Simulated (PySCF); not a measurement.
BrGeH₃Zn, SMILES [Zn]([Br])[GeH3]. The structure is a stationary point at PBE0-D3(BJ)/def2-SVP.

Computed equilibrium geometry at PBE0-D3(BJ)/def2-SVP (PySCF confirms it by a frequency run) as Cartesian coordinates in Å, and its point group:
point group C3v.
```xyz
6

Zn     0.0000     0.0000    -0.0610
Br     0.0000     0.0000    -2.3166
Ge     0.0000     0.0000     2.3210
H     -1.2443     0.7184     2.8789
H      0.0000    -1.4368     2.8789
H      1.2443     0.7184     2.8789
```
Charge 0, spin multiplicity 1.
